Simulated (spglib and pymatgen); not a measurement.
Space group P6₃/mmc (No. 194); a = b = 3.6802 Å, c = 6.0237 Å, α = β = 90.00°, γ = 120.00°

| atom | site | symmetry | x | y | z |
|---|---|---|---|---|---|
| Ti | 2a | -3m. | 0.0000 | 0.0000 | 0.0000 |
| As | 2c | -6m2 | 0.3333 | 0.6667 | 0.2500 |

Q: List all atoms of the conventional cell.

A: 4 atoms, in fractional coordinates:

| atom | x | y | z |
|---|---|---|---|
| Ti | 0.0000 | 0.0000 | 0.0000 |
| Ti | 0.0000 | 0.0000 | 0.5000 |
| As | 0.3333 | 0.6667 | 0.2500 |
| As | 0.6667 | 0.3333 | 0.7500 |

The structure is the DFT-relaxed one (GGA, GGA+U or r2SCAN) of Materials Project entry mp-10052. (spglib and pymatgen; tolerance 0.01 Å.)
